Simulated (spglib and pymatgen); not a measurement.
# CdSbS2Cl: one structure

Given:

```yaml
crystal:
  lattice:
    - [9.74261, 0.00000, 0.00000]
    - [0.00000, 3.94832, 0.00000]
    - [0.00000, 0.00000, 12.71391]
  atoms:
    - { symbol: Cd, position: [0.00042, 0.75000, 0.26934] }
    - { symbol: Cd, position: [0.99958, 0.25000, 0.73066] }
    - { symbol: Cd, position: [0.49958, 0.25000, 0.76934] }
    - { symbol: Cd, position: [0.50042, 0.75000, 0.23066] }
    - { symbol: Sb, position: [0.81679, 0.75000, 0.96729] }
    - { symbol: Sb, position: [0.18321, 0.25000, 0.03271] }
    - { symbol: Sb, position: [0.68321, 0.25000, 0.46729] }
    - { symbol: Sb, position: [0.31679, 0.75000, 0.53271] }
    - { symbol: S, position: [0.24036, 0.75000, 0.16598] }
    - { symbol: S, position: [0.75964, 0.25000, 0.83402] }
    - { symbol: S, position: [0.25964, 0.25000, 0.66598] }
    - { symbol: S, position: [0.74036, 0.75000, 0.33402] }
    - { symbol: S, position: [0.05174, 0.75000, 0.88949] }
    - { symbol: S, position: [0.94826, 0.25000, 0.11051] }
    - { symbol: S, position: [0.44826, 0.25000, 0.38949] }
    - { symbol: S, position: [0.55174, 0.75000, 0.61051] }
    - { symbol: Cl, position: [0.07281, 0.25000, 0.39379] }
    - { symbol: Cl, position: [0.92719, 0.75000, 0.60621] }
    - { symbol: Cl, position: [0.42719, 0.75000, 0.89379] }
    - { symbol: Cl, position: [0.57281, 0.25000, 0.10621] }
```

Q: Determine the space group and list the independent atoms.

A: Orthorhombic, point group mmm, Pearson symbol oP20; the primitive cell holds 20 atoms. Sites, in one of the equivalent choices of origin:

Space group Pnma (No. 62); a = 9.743 Å, b = 3.948 Å, c = 12.714 Å, α = 90.00°, β = 90.00°, γ = 90.00°

```json
[
 {"atom": "Cd", "site": "4c", "symmetry": ".m.", "x": "0.0004", "y": "0.7500", "z": "0.2693"},
 {"atom": "Sb", "site": "4c", "symmetry": ".m.", "x": "0.1832", "y": "0.2500", "z": "0.0327"},
 {"atom": "S", "site": "4c", "symmetry": ".m.", "x": "0.2404", "y": "0.7500", "z": "0.1660"},
 {"atom": "S", "site": "4c", "symmetry": ".m.", "x": "0.4483", "y": "0.2500", "z": "0.3895"},
 {"atom": "Cl", "site": "4c", "symmetry": ".m.", "x": "0.0728", "y": "0.2500", "z": "0.3938"}
]
```

The structure is the DFT-relaxed one (GGA, GGA+U or r2SCAN) of Materials Project entry mp-557049. Analysis: spglib and pymatgen, 0.01 Å.
